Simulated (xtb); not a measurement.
xtb input (GFN1-xTB):

```bash
xtb mol.xyz --gfn 1 --sp --chrg -1 --uhf 0
```
mol.xyz:
```
3

Al     0.61554173    -0.06111989    -0.17309377
F     -0.58758638     1.05964830    -0.74219183
F     -0.30152945    -0.97136402     0.99221616
```

End of the output:

```
         :::::::::::::::::::::::::::::::::::::::::::::::::::::
         ::                     SUMMARY                     ::
         :::::::::::::::::::::::::::::::::::::::::::::::::::::
         :: total energy             -11.970006682080 Eh    ::
         :: gradient norm              0.052811365090 Eh/a0 ::
         :: HOMO-LUMO gap              8.220830659198 eV    ::
         ::.................................................::
         :: SCC energy               -11.977339122529 Eh    ::
         :: -> electrostatic           0.193344575933 Eh    ::
         :: repulsion energy           0.007664290810 Eh    ::
         :: dispersion energy         -0.000331850361 Eh    ::
         :: halogen bond corr.         0.000000000000 Eh    ::
         :: add. restraining           0.000000000000 Eh    ::
         :: total charge              -1.000000000000 e     ::
         :::::::::::::::::::::::::::::::::::::::::::::::::::::

           -------------------------------------------------
          |                Property Printout                |
           -------------------------------------------------

    * Orbital Energies and Occupations

         #    Occupation            Energy/Eh            Energy/eV
      -------------------------------------------------------------
         1        2.0000           -0.5415856             -14.7373
         2        2.0000           -0.5318924             -14.4735
         3        2.0000           -0.2789751              -7.5913
         4        2.0000           -0.2538696              -6.9081
         5        2.0000           -0.2531094              -6.8875
         6        2.0000           -0.2508183              -6.8251
         7        2.0000           -0.2414545              -6.5703
         8        2.0000           -0.2318578              -6.3092
         9        2.0000           -0.1722856              -4.6881 (HOMO)
        10                          0.1298243               3.5327 (LUMO)
        11                          0.1636258               4.4525
        12                          0.1934557               5.2642
        13                          0.2005709               5.4578
        14                          0.2149068               5.8479
        15                          0.2389874               6.5032
        16                          0.4526456              12.3171
        17                          0.5876541              15.9909
      -------------------------------------------------------------
Note: The following floating-point exceptions are signalling: IEEE_DENORMAL
normal termination of xtb
                  HL-Gap            0.3021100 Eh            8.2208 eV
             Fermi-level           -0.0212307 Eh           -0.5777 eV

  Mulliken/CM5 charges         n(s)   n(p)   n(d)
     1Al   -0.07796 -0.10281   1.919  0.809  0.350
     2F    -0.46102 -0.44860   1.780  5.681  0.000
     3F    -0.46102 -0.44860   1.780  5.681  0.000

Wiberg/Mayer (AO) data.
largest (>0.10) Wiberg bond orders for each atom

 ---------------------------------------------------------------------------
     #   Z sym  total        # sym  WBO       # sym  WBO       # sym  WBO
 ---------------------------------------------------------------------------
     1  13 Al   1.905 --     3 F    0.953     2 F    0.953
     2   9 F    0.972 --     1 Al   0.953
     3   9 F    0.972 --     1 Al   0.953
 ---------------------------------------------------------------------------

Topologies differ in total number of bonds
Writing topology from bond orders to xtbtopo.mol

 dipole moment from electron density (au)
     X       Y       Z
   0.7192  -0.0714  -0.2023  total (Debye):    1.908

           -------------------------------------------------
          | TOTAL ENERGY              -11.970006682080 Eh   |
          | GRADIENT NORM               0.052811365090 Eh/α |
          | HOMO-LUMO GAP               8.220830659198 eV   |
           -------------------------------------------------

------------------------------------------------------------------------
------------------------------------------------------------------------
 total:
 SCF:
```
